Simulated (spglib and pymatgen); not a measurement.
## Nb$_{2}$Pd structure problem

```cif
data_Nb8Pd4
_chemical_formula_sum 'Nb8 Pd4'
_space_group_name_H-M_alt 'Fmmm'
_space_group_IT_number 69
_space_group_name_Hall '-F 2 2'
_cell_length_a 3.63628
_cell_length_b 4.29077
_cell_length_c 13.07585
_cell_angle_alpha 90.000
_cell_angle_beta 90.000
_cell_angle_gamma 90.000
loop_
_atom_site_label
_atom_site_type_symbol
_atom_site_symmetry_multiplicity
_atom_site_Wyckoff_symbol
_atom_site_fract_x
_atom_site_fract_y
_atom_site_fract_z
_atom_site_occupancy
Nb1 Nb 8 i 0.00000 0.00000 0.33767 1
Pd1 Pd 4 a 0.00000 0.00000 0.00000 1
```

Question: Compute the powder pattern for Cu Kα radiation (λ = 1.54184 Å).

Answer: Simulated powder pattern, Cu Kα, λ = 1.54184 Å (kinematic, ideal powder, no thermal factors, no anomalous dispersion; the 30 strongest lines at most, above 1 %, up to 2θ = 90°):

```csv
2θ (°),I/Imax (%),hkl
13.54,1.9,(002)
38.47,100,(113)
41.43,20,(006)
42.12,19,(020)
50.18,11,(200)
60.56,12,(026)
67.04,9.1,(206)
67.53,9.0,(220)
73.59,14,(119)
74.55,13,(133)
82.42,10,(226)
86.34,9.4,(313)
```

Coordinates from mp-1220678 of the Materials Project (computed, not measured). By spglib and pymatgen, symprec 0.01 Å.
